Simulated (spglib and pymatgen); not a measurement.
# Pr$_{3}$GaO$_{6}$: a form to analyse

Pr3GaO6: orthorhombic, a = 9.3011 Å, b = 11.6542 Å, c = 5.6451 Å, α = 90.00°, β = 90.00°, γ = 90.00°.

### Question
Compute d for (120) and (211) and their interplanar angle.

### Answer
d(120) = 4.938 Å, d(211) = 3.430 Å, angle between normals 50.1°; both lie in the zone [2 -1 -3].

### Question
Give the spacings of the planes (1 3 -1) and (123) and the angle between them.

### Answer
d(1 3 -1) = 3.026 Å, d(123) = 1.758 Å, angle between normals 101.8°; both lie in the zone [11 -4 -1].

### Question
Give the spacings of the planes (3 -2 2) and (-1 2 3) and the angle between them.

### Answer
d(3 -2 2) = 1.965 Å, d(-1 2 3) = 1.758 Å, angle between normals 64.6°; both lie in the zone [-10 -11 4].

The structure is the DFT-relaxed one (GGA, GGA+U or r2SCAN) of Materials Project entry mp-753821. By spglib and pymatgen, symprec 0.01 Å.
